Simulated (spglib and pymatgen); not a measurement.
Ba3MnSb2O9 in C2/c

Space group C2/c (No. 15); a = 5.9959 Å, b = 10.3703 Å, c = 14.8290 Å, α = 90.00°, β = 91.15°, γ = 90.00°

| atom | site | symmetry | x | y | z |
|---|---|---|---|---|---|
| Ba | 8f | 1 | 0.0064 | 0.6673 | 0.0881 |
| Ba | 4e | 2 | 0.0000 | 0.0027 | 0.2500 |
| Mn | 4a | -1 | 0.0000 | 0.0000 | 0.0000 |
| Sb | 8f | 1 | 0.0117 | 0.3338 | 0.1528 |
| O | 8f | 1 | 0.2686 | 0.4142 | 0.0949 |
| O | 8f | 1 | 0.2825 | 0.0857 | 0.5751 |
| O | 8f | 1 | 0.0262 | 0.1707 | 0.0860 |
| O | 4e | 2 | 0.0000 | 0.4816 | 0.2500 |
| O | 8f | 1 | 0.2205 | 0.2604 | 0.2579 |

### Question
Do the factor-group analysis of the Γ-point phonons.

### Answer
Point group 2/m, 30 atoms in the primitive cell, 90 modes. Γ = 20Ag + 22Bg + 23Au + 25Bu. Acoustic: Au + 2Bu. IR active: 22Au + 23Bu. Raman active: 20Ag + 22Bg. Silent: none. (Labels as in phonopy's character tables, standard setting.)

Coordinates from mp-17341 of the Materials Project (computed, not measured). By spglib and pymatgen, symprec 0.01 Å.
